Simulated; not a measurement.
Species: C3H8ClGe, charge 0, multiplicity 2. It need not be the lowest isomer of its formula. 
Geometry from a B3LYP-D3(BJ)/def2-TZVP optimisation:
SMILES: [CH2][Ge]([CH3])([CH3])[Cl]
```xyz
13

C     -0.8007     1.6055    -0.9996
Ge    -0.0711    -0.0305    -0.2967
C      1.6372    -0.4914    -1.1258
C     -1.3790    -1.4823    -0.3010
Cl     0.3854     0.3510     1.8313
H     -1.8574     1.8358    -0.9349
H     -0.1685     2.3906    -1.3967
H      2.0655    -1.3617    -0.6304
H      1.4911    -0.7173    -2.1828
H      2.3308     0.3432    -1.0328
H     -1.6413    -1.7463    -1.3263
H     -2.2789    -1.1712     0.2277
H     -0.9625    -2.3564     0.1976
```
Charge 0, spin multiplicity 2.

Dipole moments at this geometry, in debye (magnitudes).

```json
[
 {"level": "PBE/def2-TZVPD", "program": "unnamed code", "dipole (D)": "2.76"},
 {"level": "PBE0/def2-TZVPD", "program": "unnamed code", "dipole (D)": "2.87"},
 {"level": "BHLYP/def2-TZVPD", "program": "unnamed code", "dipole (D)": "2.95"},
 {"level": "HSE06/def2-TZVPD", "program": "unnamed code", "dipole (D)": "2.87"},
 {"level": "LC-wPBE/def2-TZVPD", "program": "unnamed code", "dipole (D)": "2.96"},
 {"level": "CCSD(T)/def2-SVPD", "program": "unnamed code", "dipole (D)": "2.86"}
]
```
